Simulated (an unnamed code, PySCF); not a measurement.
C3H7Ga. Atoms are numbered in the order given.

```xyz
11

Ga    -0.3044    -0.3372     0.0000
H     -1.8708    -0.1995     0.0000
C      0.5594    -2.0999     0.0000
H      0.2408    -2.6794     0.8828
H      0.2408    -2.6794    -0.8828
H      1.6583    -2.0429     0.0000
C      0.6933     1.3422     0.0000
C      0.0532     2.5262     0.0000
H      1.7934     1.3657     0.0000
H      0.5823     3.4898     0.0000
H     -1.0435     2.5876     0.0000
```
Charge 0, spin multiplicity 1.

Coordinates come from a r2SCAN-D4/def2-SVP optimisation. The structure was generated by enumeration; whether it is a known compound was not checked. Other conformers were not sampled.

Vertical ionisation energy (IE) and electron affinity (EA) in eV. Rows of orbital energies are one-electron estimates. Where ΔSCF, EOM or ADC give a negative EA the extra electron is unbound and the value depends on the basis.

```csv
level,IE,EA
"−ε(HOMO), −ε(LUMO), r2SCAN/def2-TZVP (PySCF)",6.75,2.06
"−ε(HOMO), −ε(LUMO), PBE/def2-TZVP (PySCF)",6.50,2.27
"ΔSCF, CAM-B3LYP/def2-SVPD (unnamed code), final states of multiplicity 2 and 2",9.94,-0.26
"ΔSCF, PBE/def2-SVPD (unnamed code), final states of multiplicity 2 and 2",9.46,-0.12
```

Q: What vertical singlet–triplet gap does ΔSCF give with CAM-B3LYP/def2-SVPD (unnamed code) and with PBE/def2-SVPD (unnamed code)? (Estimate from the structure and the level; the computed values follow.)

A: 3.95 and 3.99 eV (triplet above singlet where positive).
